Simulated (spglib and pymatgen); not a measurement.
## Lu₂(NiB₂)₃: a form to analyse

Space group Cmmm (No. 65); a = 7.594 Å, b = 8.538 Å, c = 3.406 Å, α = 90.00°, β = 90.00°, γ = 90.00°

```tsv
atom	site	symmetry	x	y	z
Lu	4i	m2m	0.0000	0.2759	0.0000
Ni	4g	2mm	0.2268	0.0000	0.0000
Ni	2d	mmm	0.5000	0.5000	0.5000
B	4h	2mm	0.1124	0.5000	0.5000
B	8q	..m	0.2331	0.1503	0.5000
```

Problem. List the spots of the zero-order Laue zone for the beam along [010].

Solution. one of each Friedel pair, out to 0.88 1/Å (kinematic intensities, thin crystal, no double diffraction; above 0.5 % of the strongest):

```csv
hkl,g (1/Å),d (Å),I (%)
200,0.263,3.797,7.6
001,0.294,3.406,19
201,0.394,2.535,13
2 0 -1,0.394,2.535,13
400,0.527,1.899,79
002,0.587,1.703,100
401,0.603,1.658,19
4 0 -1,0.603,1.658,19
202,0.644,1.554,3.5
2 0 -2,0.644,1.554,3.5
402,0.789,1.268,36
4 0 -2,0.789,1.268,36
600,0.790,1.266,4.5
601,0.843,1.186,4.5
6 0 -1,0.843,1.186,4.5
003,0.881,1.135,6.6
```

The structure is the DFT-relaxed one (GGA, GGA+U or r2SCAN) of Materials Project entry mp-8771. By spglib and pymatgen, symprec 0.01 Å.
